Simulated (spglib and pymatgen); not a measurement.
# NiBi in P6₃/mmc

Space group P6₃/mmc (No. 194); a = b = 4.118 Å, c = 5.244 Å, α = β = 90.00°, γ = 120.00°

| atom | site | symmetry | x | y | z |
|---|---|---|---|---|---|
| Ni | 2a | -3m. | 0.0000 | 0.0000 | 0.0000 |
| Bi | 2c | -6m2 | 0.3333 | 0.6667 | 0.2500 |

In the conventional cell, repeated periodically, the Bi atom at (0.3333, 0.6667, 0.2500) of the first cell is removed; no atom relaxes.

**Question.** Give the symmetry of the changed crystal and its independent sites.

**Answer.** Hexagonal, point group -6m2 (order 12, from 24), Pearson symbol hP3. (No energy is implied.) Sites in one of the equivalent settings:

Space group P-6m2 (No. 187); a = b = 4.118 Å, c = 5.244 Å, α = β = 90.00°, γ = 120.00°

```
atom  site  symmetry       x       y       z
----  ----  --------  ------  ------  ------
Ni      2g       3m.  0.0000  0.0000  0.2500
Bi      1f      -6m2  0.6667  0.3333  0.5000
```

Structure: Materials Project mp-999318, relaxed with DFT. Worked out with spglib and pymatgen to 0.01 Å.
